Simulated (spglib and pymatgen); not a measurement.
```cif
data_Cu4Pb4S12Tm4
_chemical_formula_sum 'Tm4 Cu4 Pb4 S12'
_space_group_name_H-M_alt 'Cmc21'
_space_group_IT_number 36
_space_group_name_Hall 'C 2c -2'
_cell_length_a 3.92163
_cell_length_b 13.13608
_cell_length_c 10.13930
_cell_angle_alpha 90.000
_cell_angle_beta 90.000
_cell_angle_gamma 90.000
loop_
_atom_site_label
_atom_site_type_symbol
_atom_site_symmetry_multiplicity
_atom_site_Wyckoff_symbol
_atom_site_fract_x
_atom_site_fract_y
_atom_site_fract_z
_atom_site_occupancy
Tm1 Tm 4 a 0.00000 0.00345 0.50108 1
Cu1 Cu 4 a 0.00000 0.46686 0.25139 1
Pb1 Pb 4 a 0.00000 0.74906 0.27925 1
S1 S 4 a 0.00000 0.07258 0.24910 1
S2 S 4 a 0.00000 0.36395 0.06275 1
S3 S 4 a 0.00000 0.36485 0.43783 1
```

Question: Decompose the zone-centre vibrations into irreducible representations and say which are IR or Raman active.

Answer: Point group mm2, 12 atoms in the primitive cell, 36 modes. Γ = 12A1 + 6A2 + 6B1 + 12B2. Acoustic: A1 + B1 + B2. IR active: 11A1 + 5B1 + 11B2. Raman active: 11A1 + 6A2 + 5B1 + 11B2. Silent: none. (Labels as in phonopy's character tables, standard setting.)

Structure: Materials Project mp-1216911, relaxed with DFT. Analysis: spglib and pymatgen, 0.01 Å.
